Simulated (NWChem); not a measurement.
System: C₂H₅FSi; SMILES C=C(F)[SiH3]

```xyz
9

C     -1.1902    -1.2885     0.0000
C     -0.0741    -0.5399     0.0000
F      1.1448    -1.1457     0.0000
Si     0.0298     1.3523     0.0000
H     -2.1767    -0.8048     0.0000
H     -1.1368    -2.3889     0.0000
H     -1.3659     1.9064     0.0000
H      0.7729     1.8178    -1.2202
H      0.7729     1.8178     1.2202
```
Atoms are numbered in this order, from 1.

Results from NWChem. Pople sets run with spherical d functions. Geometry: optimised at PBE-D3(BJ)/def2-SVP. Vertical excitations in the gas phase; the lowest state need not have the same character in each row.

For level B3LYP/6-31+G*, full TDDFT:

lowest excitation, singlet (eV): 6.40
lowest state with f > 0.02, singlet (eV): 6.78
oscillator strength of that bright state: 0.384
orbital gap (eV): 6.80

Problem. How do the values read with level PBE/6-31+G*, full TDDFT instead?

Solution. 
| Property | Result |
|---|---|
| lowest excitation, singlet (eV) | 5.97 |
| lowest state with f > 0.02, singlet (eV) | 6.53 |
| oscillator strength of that bright state | 0.323 |
| orbital gap (eV) | 5.09 |
